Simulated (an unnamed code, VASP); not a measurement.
# AlCuAsCl in two plane-wave programs, part 2 of 3

Aim: how closely do two programs agree when they are given the same cell, functional and k mesh? Of the first pair: The structure shown is the start of the unnamed-code relaxation below; VASP solves that cell, so the two are compared at the walk's first step.

VASP 6.6.1 and the unnamed code.

So far: Set-up; the unnamed code: relaxation, PBE.

### 3. VASP: single point, PBE, start cell, pair 1

Level of this step: PBE, spin-polarised from a ferrimagnetic start; plane waves and PAW (Al, As, Cu, Cl) (VASP).

The same cell, functional, mesh and smearing now go to VASP, with its own data sets.

Lines of VASP's logs that name or quote its potential files are left out.

INCAR reads:

```
SYSTEM = AlCuAsCl
PREC = Accurate
ENCUT = 520
EDIFF = 1E-06
NELM = 200
ISMEAR = -1
SIGMA = 0.02
LREAL = .FALSE.
ALGO = Normal
GGA = PE
NBANDS = 77
ISPIN = 2
MAGMOM = -0.02 -0 0 -0 -0 -0 0 0.03 0.07 0 -0 0 0 0 -0 -0.01
LASPH = .TRUE.
LMAXMIX = 4
LORBIT = 11
LWAVE = .FALSE.
LCHARG = .FALSE.
ISIF = 2
GGA_COMPAT = .FALSE.
KPAR = 4
```

POSCAR reads:

```
AlCuAsCl
1.0
    3.9462920000      0.0000000000      0.0000000000
    0.0000000000      3.9462920000      0.0000000000
    0.0000000000      0.0000000000     22.3236000000
Al As Cu Cl
4 4 4 4
Direct
    0.0000000000      0.0000000000      0.0000000000
    0.5000000000      0.5000000000      0.1287581304
    0.0000000000      0.0000000000      0.2575162608
    0.5000000000      0.5000000000      0.3862743912
    0.5000000000      0.0000000000      0.0643790428
    0.0000000000      0.5000000000      0.1931371732
    0.5000000000      0.0000000000      0.3218953036
    0.0000000000      0.5000000000      0.4506534340
    0.0000000000      0.0000000000      0.5150325216
    0.5000000000      0.5000000000      0.6362743912
    0.0000000000      0.0000000000      0.7575162608
    0.5000000000      0.5000000000      0.8787581304
    0.5000000000      0.0000000000      0.5756534340
    0.0000000000      0.5000000000      0.6968953036
    0.5000000000      0.0000000000      0.8181371732
    0.0000000000      0.5000000000      0.9393790428
```

KPOINTS reads:

```
Automatic mesh
0
Gamma
6 6 2
0 0 0
```

PAW data sets: Al, As, Cu and Cl (PBE family, release 64).

The run is started by

```
> mpirun -np 4 vasp_std
```

Numbers of over 12 decimals in the logs are rounded to 6 here.

The log of the run:

```text
[banner, memory and clock lines left out]
running    4 mpi-ranks, on    1 nodes
 distrk:  each k-point on    1 cores,    4 groups
 distr:  one band on    1 cores,    1 groups

 POSCAR found type information on POSCAR AlAsCuCl
 POSCAR found :  4 types and      16 ions
 LDA part: xc-table for (Slater+PW92), standard interpolation
 POSCAR, INCAR and KPOINTS ok, starting setup
 FFT: planning ... GRIDC
 FFT: planning ... GRID_SOFT
 FFT: planning ... GRID
 WAVECAR not read
 entering main loop
       N       E                     dE             d eps       ncg     rms          rms(c)
DAV:   1     0.927788307494E+03    0.92779E+03   -0.38689E+04  9856   0.133E+03
DAV:   2     0.928916525070E+02   -0.83490E+03   -0.78140E+03 10369   0.332E+02
DAV:   3    -0.514200149219E+02   -0.14431E+03   -0.13605E+03 12969   0.148E+02
DAV:   4    -0.643377403936E+02   -0.12918E+02   -0.12744E+02 15600   0.471E+01
DAV:   5    -0.645809905764E+02   -0.24325E+00   -0.24270E+00 15336   0.778E+00    0.150E+01
DAV:   6    -0.623449941407E+02    0.22360E+01   -0.26014E+01 15736   0.625E+01    0.181E+01
DAV:   7    -0.613873366920E+02    0.95766E+00   -0.10246E+01 14824   0.285E+01    0.790E+00
DAV:   8    -0.654892765958E+02   -0.41019E+01   -0.33251E+01 14744   0.509E+01    0.375E+01
DAV:   9    -0.614446879684E+02    0.40446E+01   -0.64247E+01 14520   0.293E+01    0.104E+01
DAV:  10    -0.610961507850E+02    0.34854E+00   -0.95602E-01 15400   0.128E+01    0.692E+00
DAV:  11    -0.610362914714E+02    0.59859E-01   -0.25011E-01 16008   0.584E+00    0.435E+00
DAV:  12    -0.609357758903E+02    0.10052E+00   -0.30935E-01 16216   0.557E+00    0.128E+00
DAV:  13    -0.609346110361E+02    0.11649E-02   -0.58730E-02 14920   0.230E+00    0.676E-01
DAV:  14    -0.609332045466E+02    0.14065E-02   -0.70803E-03 14904   0.585E-01    0.399E-01
[...]
DAV:  18    -0.609324818473E+02   -0.17412E-04   -0.14647E-04 13376   0.503E-02    0.690E-02
DAV:  19    -0.609325276281E+02   -0.45781E-04   -0.22122E-04 14208   0.902E-02    0.120E-01
DAV:  20    -0.609324603419E+02    0.67286E-04   -0.60325E-04 12712   0.957E-02    0.678E-02
DAV:  21    -0.609324026094E+02    0.57733E-04   -0.92195E-04 12376   0.585E-02    0.652E-02
DAV:  22    -0.609323707501E+02    0.31859E-04   -0.25084E-04 14360   0.886E-02    0.402E-02
DAV:  23    -0.609323476045E+02    0.23146E-04   -0.53233E-04 13128   0.839E-02    0.525E-02
DAV:  24    -0.609323418383E+02    0.57662E-05   -0.60433E-05 14912   0.241E-02    0.271E-02
DAV:  25    -0.609323411171E+02    0.72126E-06   -0.57407E-06 10136   0.218E-02
   1 F= -.60932341E+02 E0= -.60928635E+02  d E =-.741216E-02  mag=     0.0251
```

OUTCAR, selected parts (step 3):

```text
ion  position               nearest neighbor table
   1  0.000  0.000  0.000-  16 2.39  16 2.39   5 2.44   5 2.44
   2  0.500  0.500  0.129-   6 2.44   6 2.44   5 2.44   5 2.44
   3  0.000  0.000  0.258-   7 2.44   7 2.44   6 2.44   6 2.44
   4  0.500  0.500  0.386-   8 2.44   8 2.44   7 2.44   7 2.44
   5  0.500  0.000  0.064-   1 2.44   1 2.44   2 2.44   2 2.44
   6  0.000  0.500  0.193-   2 2.44   2 2.44   3 2.44   3 2.44
   7  0.500  0.000  0.322-   3 2.44   3 2.44   4 2.44   4 2.44
   8  0.000  0.500  0.451-   4 2.44   4 2.44   9 2.44   9 2.44
   9  0.000  0.000  0.515-  13 2.39  13 2.39   8 2.44   8 2.44
  10  0.500  0.500  0.636-  14 2.39  14 2.39  13 2.39  13 2.39
  11  0.000  0.000  0.758-  15 2.39  15 2.39  14 2.39  14 2.39
  12  0.500  0.500  0.879-  16 2.39  16 2.39  15 2.39  15 2.39
  13  0.500  0.000  0.576-   9 2.39   9 2.39  10 2.39  10 2.39
  14  0.000  0.500  0.697-  10 2.39  10 2.39  11 2.39  11 2.39
  15  0.500  0.000  0.818-  11 2.39  11 2.39  12 2.39  12 2.39
  16  0.000  0.500  0.939-  12 2.39  12 2.39   1 2.39   1 2.39

  LATTYP: Found a simple tetragonal cell.
 ALAT       =     3.9462920000
 C/A-ratio  =     5.6568545865

 Subroutine GETGRP returns: Found  4 space group operations
 (whereof  4 operations were pure point group operations)

The static configuration has the point symmetry C_2v.

 Found     32 irreducible k-points:

   k-points           NKPTS =     32   k-points in BZ     NKDIM =     32   number of bands    NBANDS=     77

   dimension x,y,z NGX =    30 NGY =   30 NGZ =  168
   dimension x,y,z NGXF=    60 NGYF=   60 NGZF=  336

   ENCUT  =  520.0 eV  38.22 Ry    6.18 a.u.   7.34  7.34 41.51*2*pi/ulx,y,z

   NELECT =     104.0000    total number of electrons

 k-points in reciprocal lattice and weights: Automatic mesh
   0.00000000  0.00000000  0.00000000       0.014
   0.16666667  0.00000000  0.00000000       0.028
   0.00000000  0.16666667  0.00000000       0.028
   0.33333333  0.00000000  0.00000000       0.028
   0.00000000  0.33333333  0.00000000       0.028
   0.50000000  0.00000000  0.00000000       0.014
   0.00000000  0.50000000  0.00000000       0.014
   0.16666667  0.16666667  0.00000000       0.056
   0.33333333  0.16666667  0.00000000       0.056
[...]
-0.33333333  0.50000000  0.50000000       0.028
   0.50000000  0.50000000  0.50000000       0.014

 average (electrostatic) potential at core
       1 -77.8098       2 -76.9002       3 -76.2410       4 -75.5575       5 -50.7053
       6 -49.9861       7 -49.4192       8 -49.1363       9 -65.9138      10 -65.6101
      11 -66.1142      12 -67.0092      13 -92.3755      14 -92.9345      15 -93.5447
      16 -94.7366

 E-fermi :   4.6478

 spin component 1
 k-point     1 :       0.0000    0.0000    0.0000
  band No.  band energies     occupation
    ...
     48       3.7441      1.00000
     49       3.7665      1.00000
     50       3.8940      1.00000
     51       4.0521      1.00000
     52       4.3540      1.00000
     53       4.8058      0.00037
     54       5.2590      0.00000
     55       5.3962      0.00000
     56       5.5227      0.00000
     57       6.0602      0.00000
    ...

 k-point     2 :       0.1667    0.0000    0.0000
  band No.  band energies     occupation
    ...
     48       3.4929      1.00000
     49       3.7632      1.00000
     50       3.7884      1.00000
     51       4.1056      1.00000
     52       4.1810      1.00000
     53       5.2138      0.00000
     54       5.4467      0.00000
     55       5.6186      0.00000
     56       6.3273      0.00000
     57       6.4863      0.00000
    ...

 k-point     3 :       0.0000    0.1667    0.0000
  band No.  band energies     occupation
    ...
     48       3.5769      1.00000
     49       3.7447      1.00000
     50       4.0369      1.00000
     51       4.3525      1.00000
     52       4.3538      1.00000
     53       4.6798      0.16821
     54       5.3278      0.00000
     55       5.4268      0.00000
     56       6.1425      0.00000
     57       6.3448      0.00000
    ...

 k-point     4 :       0.3333    0.0000    0.0000
  band No.  band energies     occupation
    ...
     48       3.3883      1.00000
     49       3.5899      1.00000
     50       3.7384      1.00000
     51       3.9936      1.00000
     52       4.1297      1.00000
     53       5.5395      0.00000
     54       5.8448      0.00000
     55       5.9361      0.00000
     56       6.3790      0.00000
     57       6.7132      0.00000
    ...

 k-point     5 :       0.0000    0.3333    0.0000
  band No.  band energies     occupation
    ...
     48       3.4638      1.00000
     49       3.7194      1.00000
     50       3.7538      1.00000
     51       3.9866      1.00000
     52       4.3090      1.00000
     53       5.0912      0.00000
     54       5.5185      0.00000
     55       5.8129      0.00000
     56       6.3790      0.00000
     57       6.7271      0.00000
    ...

 k-point     6 :       0.5000    0.0000    0.0000
  band No.  band energies     occupation
    ...
     48       3.3990      1.00000
     49       3.5434      1.00000
     50       3.7145      1.00000
     51       3.8347      1.00000
     52       4.1310      1.00000
     53       5.5775      0.00000
     54       5.8165      0.00000
     55       6.3022      0.00000
     56       6.5682      0.00000
     57       6.9365      0.00000
    ...

  Total        3.6641522      3.1198485      1.6704527      0.0000000      0.0000000      0.0000000
  in kB       16.8865692     14.3780976      7.6984290      0.0000000      0.0000000      0.0000000
  external PRESSURE =      12.9876986 kB  Pullay stress =       0.0000000 kB

  energy-cutoff  :      520.00
  volume of cell :      347.65
      direct lattice vectors                 reciprocal lattice vectors
     3.946292000  0.000000000  0.000000000     0.253402434  0.000000000  0.000000000
     0.000000000  3.946292000  0.000000000     0.000000000  0.253402434  0.000000000
     0.000000000  0.000000000 22.323600000     0.000000000  0.000000000  0.044795642

 POSITION                                       TOTAL-FORCE (eV/Angst)
 -----------------------------------------------------------------------------------
      0.00000      0.00000      0.00000         0.000000      0.000000      0.162251
      1.97315      1.97315      2.87434         0.000000      0.000000      0.529608
      0.00000      0.00000      5.74869         0.000000      0.000000      0.460543
      1.97315      1.97315      8.62303         0.000000      0.000000      0.490714
      1.97315      0.00000      1.43717         0.000000      0.000000     -0.481576
      0.00000      1.97315      4.31152         0.000000      0.000000     -0.433099
      1.97315      0.00000      7.18586         0.000000      0.000000     -0.436445
      0.00000      1.97315     10.06021         0.000000      0.000000      0.305844
      0.00000      0.00000     11.49738         0.000000      0.000000     -0.753893
      1.97315      1.97315     14.20393         0.000000      0.000000     -0.260269
      0.00000      0.00000     16.91049         0.000000      0.000000     -0.216495
      1.97315      1.97315     19.61704         0.000000      0.000000     -0.345781
      1.97315      0.00000     12.85066         0.000000      0.000000      0.741040
      0.00000      1.97315     15.55721         0.000000      0.000000      0.214940
      1.97315      0.00000     18.26377         0.000000      0.000000      0.148721
      0.00000      1.97315     20.97032         0.000000      0.000000     -0.126102
 -----------------------------------------------------------------------------------
    total drift:                                0.000000      0.000000      0.000981

  FREE ENERGIE OF THE ION-ELECTRON SYSTEM (eV)
  ---------------------------------------------------
  free  energy   TOTEN  =       -60.9323411171 eV

  energy  without entropy=      -60.9249289587  energy(sigma->0) =      -60.92863504

 total charge
# of ion       s       p       d       tot
------------------------------------------
    1        0.441   0.317   0.000   0.759
    2        0.409   0.370   0.000   0.779
    3        0.408   0.374   0.000   0.782
    4        0.410   0.376   0.000   0.786
    5        1.198   1.679   0.029   2.906
    6        1.198   1.687   0.026   2.911
    7        1.197   1.682   0.027   2.906
    8        1.211   1.561   0.032   2.805
    9        0.370   0.266   9.251   9.886
   10        0.259   0.220   9.384   9.864
   11        0.260   0.220   9.389   9.869
   12        0.272   0.217   9.373   9.861
   13        1.593   3.491   0.000   5.084
   14        1.589   3.488   0.000   5.077
   15        1.593   3.483   0.000   5.076
   16        1.628   3.474   0.000   5.102
--------------------------------------------------
tot         14.036  22.906  37.510  74.452

 magnetization (x)
# of ion       s       p       d       tot
------------------------------------------
    1       -0.000   0.000   0.000   0.000
    2        0.000   0.000   0.000   0.000
    3        0.000   0.000   0.000   0.000
    4       -0.000  -0.000   0.000  -0.000
    5        0.000   0.000  -0.000   0.000
    6        0.000  -0.000   0.000   0.000
    7        0.000   0.000   0.000   0.000
    8        0.000   0.004   0.000   0.005
    9        0.000   0.001   0.005   0.006
   10        0.000   0.000   0.000   0.000
   11        0.000   0.000  -0.000  -0.000
   12        0.000   0.000  -0.000  -0.000
   13       -0.000  -0.000   0.000  -0.000
   14       -0.000  -0.000   0.000  -0.000
   15       -0.000  -0.000   0.000  -0.000
   16       -0.000  -0.000   0.000  -0.000
--------------------------------------------------
tot          0.001   0.005   0.005   0.010

[... 6 further parts left out ...]
```

The moments of VASP's start collapse, so its state is non-magnetic.

### 4. Comparison

Known differences besides the potentials themselves: VASP starts from the moments at which the unnamed code ended; the data sets hold 176 valence electrons in the unnamed code (on its default PAW (the set named soft_2) files) and 104 in VASP; the cutoff is 420 eV in the unnamed code and 520 eV in VASP. Total energies have different zeros and are not compared.

Forces on 10 of the 16 atoms, those with the largest forces and the largest differences (eV/Å; atoms numbered as in POSCAR):

```
atom       unnamed x, y, z          VASP x, y, z
 Al1   0.000, 0.000, 0.184   0.000, 0.000, 0.162
 Al2   0.000, 0.000, 0.539   0.000, 0.000, 0.530
 Al3   0.000, 0.000, 0.471   0.000, 0.000, 0.461
 Al4   0.000, 0.000, 0.489   0.000, 0.000, 0.491
 As5  0.000, 0.000, -0.493  0.000, 0.000, -0.482
 As7  0.000, 0.000, -0.447  0.000, 0.000, -0.436
 As8   0.000, 0.000, 0.324   0.000, 0.000, 0.306
 Cu9  0.000, 0.000, -0.769  0.000, 0.000, -0.754
Cl13   0.000, 0.000, 0.741   0.000, 0.000, 0.741
Cl16  0.000, 0.000, -0.161  0.000, 0.000, -0.126
```

The forces differ by 8.3 meV/Å r.m.s., which is 3.4 % of the r.m.s. force of 0.246 eV/Å (both taken over all components). VASP's last cycles still show a density residual of 3e-03, so its state may not be settled. Moments aren't recorded for both runs of this pair, so they may hold unlike magnetic states.

### 5. The unnamed code: relaxation, PBE

This run makes the geometry at which the two programs are then compared. The cell compared in this pair holds 352.50 Å³, against 347.65 Å³ for the pair before.

The structure compared here is the end of the unnamed-code relaxation.

This is the run of step 2 again, met here at its other cell.

(Part 2 of 3 ends here.)

[Lines on the potential files, build, host, timing and source positions are cut from VASP's logs without a mark.]

[Logs are printed without paths, hosts, clocks, repeated set-up lines and the standing remarks that a program may print on its own settings, such as how far it seeks lower states.]

[Hosts, paths, dates, database ids (printed as entryN), source tags and the programs' standing remarks are cut or masked in the printed files.]

[VASP runs that did not converge can be left out without a line of their own.]
